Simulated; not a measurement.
# How far to go with zone-centre phonons against the mesh: Li2O (Fm-3m, 3 atoms in the cell)

```yaml
crystal:
  lattice:
    - [0.00000, 2.29845, 2.29845]
    - [2.29845, 0.00000, 2.29845]
    - [2.29845, 2.29845, 0.00000]
  atoms:
    - { symbol: Li, position: [0.25000, 0.25000, 0.25000] }
    - { symbol: Li, position: [0.75000, 0.75000, 0.75000] }
    - { symbol: O, position: [0.00000, 0.00000, 0.00000] }
```

Level of theory: LDA (PW92), default PAW files made with PBE (plane waves).

Base settings: basis.ecutwfc = 420 eV; kpoints.mp_grid.grid = 9 9 9; hamiltonian.xc = lda; hamiltonian.pseudopotentials = {kind: paw} (the program's default PAW files); scf.occupations.method = fermi_dirac; scf.occupations.width = 0.02 eV.

In this ladder: scf.occupations.method = fixed; scf.occupations.width = default; phonons.method = dfpt; phonons.dielectric = true; phonons.rigid_motions = translations.

Frequencies are those of the unrelaxed cell, without the LO-TO term of polar crystals.

The starting cell has typed, rounded lattice constants, without a prior relaxation at this level. Its lattice was rescaled by up to half a per cent. In the base run, with a pressure of about -6 GPa the cell is away from its equilibrium volume at this level.

| kpoints.mp_grid.grid | lowest optical frequency (cm⁻¹) |
|---|---|
| 3 3 3 | 412.4 |
| 4 4 4 | 419.3 |
| 5 5 5 | 420.1 |
| 6 6 6 | 420.3 |
| 8 8 8 | 420.3 |
| 10 10 10 | 420.3 |
| 12 12 12 | 420.3 |
| 15 15 15 | 420.3 |
| 18 18 18 | 420.3 |
| 23 23 23 | 420.3 |

Coarsest kpoints.mp_grid.grid that holds the lowest optical frequency within 2 cm⁻¹ of the last step, with all finer ones: 4 4 4; the step before is off by 7.9 cm⁻¹.

Keys are those of the program.
